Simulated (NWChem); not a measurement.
System meant: BeSiH4Se; SMILES [Be]([SeH])[SiH3]

NWChem input:

```
start job
memory heap 200 mb stack 900 mb global 1100 mb
geometry units angstroms noautosym nocenter noautoz
  Be     0.004769    -0.583943     0.003845
  Se    -0.063987     1.456990    -0.007717
  H      1.378642     1.496170     0.296477
  Si     0.067016    -2.763847     0.001774
  H     -0.915075    -3.346545    -0.970963
  H     -0.249559    -3.347012     1.346433
  H      1.421727    -3.276880    -0.388939
end
basis spherical
  * library 6-31g*
end
dft
  xc m06-l
  iterations 150
end
property
  shielding
end
task dft property
```

End of the output:

```
 Vector   31  Occ=0.000000D+00  E= 6.767041D-03
              MO Center=  3.5D-01,  1.1D+00,  8.2D-02, r^2= 4.1D+00
   Bfn.  Coefficient  Atom+Function         Bfn.  Coefficient  Atom+Function
  ----- ------------  ---------------      ----- ------------  ---------------
    48      1.234135  3 H  s                 28     -0.885615  2 Se s
    29     -0.840929  2 Se px                25     -0.547882  2 Se px
     8      0.501217  1 Be py                 6      0.450994  1 Be s
    24      0.330900  2 Se s                 58      0.240673  4 Si s
    47      0.204981  3 H  s                  7      0.202102  1 Be px

 center of mass
 --------------
 x =  -0.02337099 y =   0.37587017 z =  -0.00377362

 moments of inertia (a.u.)
 ------------------
        1493.586269810051          39.130922741946          -1.610381562952
          39.130922741946          29.685041031996           1.901795122778
          -1.610381562952           1.901795122778        1501.682795965955

     Multipole analysis of the density
     ---------------------------------

     L   x y z        total         alpha         beta         nuclear
     -   - - -        -----         -----         ----         -------
     0   0 0 0     -0.000000    -28.000000    -28.000000     56.000000

     1   1 0 0      0.189553     -0.299682     -0.299682      0.788917
     1   0 1 0      0.152801      0.044499      0.044499      0.063803
     1   0 0 1      0.045744     -0.034619     -0.034619      0.114982

     2   2 0 0    -27.853437    -22.896835    -22.896835     17.940234
     2   1 1 0      1.083652      8.527694      8.527694    -15.971737
     2   1 0 1      0.674472     -0.424805     -0.424805      1.524082
     2   0 2 0    -35.113067   -402.985176   -402.985176    770.857285
     2   0 1 1      0.195814      0.096078      0.096078      0.003658
     2   0 0 2    -30.883803    -20.793054    -20.793054     10.702305

          -----------------------------------------
          Chemical Shielding Tensors (GIAO, in ppm)
          -----------------------------------------

 ------------------------------------------------------------------------
  xm06: d2 not coded                    0
 ------------------------------------------------------------------------
 ------------------------------------------------------------------------
  current input line :
    22: task dft property
 ------------------------------------------------------------------------
 ------------------------------------------------------------------------
 This error has not yet been assigned to a category
 ------------------------------------------------------------------------
 For more information see the NWChem manual at https://nwchemgit.github.io

0: xm06: d2 not coded:Received an Error in Communication
```

Q: Can this run be used? If not, why, and what is the fix?

A: The run crashed. Cause: this functional's second derivatives, which shieldings need, aren't coded here; the fix takes a hybrid GGA instead. This input runs:
```
start job
memory heap 200 mb stack 900 mb global 1100 mb
geometry units angstroms noautosym nocenter noautoz
  Be     0.004769    -0.583943     0.003845
  Se    -0.063987     1.456990    -0.007717
  H      1.378642     1.496170     0.296477
  Si     0.067016    -2.763847     0.001774
  H     -0.915075    -3.346545    -0.970963
  H     -0.249559    -3.347012     1.346433
  H      1.421727    -3.276880    -0.388939
end
basis spherical
  Be library 6-31g*
  Se library 6-31g*
  H library 6-31g*
  Si library 6-31g*
end
dft
  xc pbe0
  iterations 150
end
property
  shielding
end
task dft property
```
It converges to -2707.45946 Ha (PBE0/6-31G* (spherical d), GIAO).
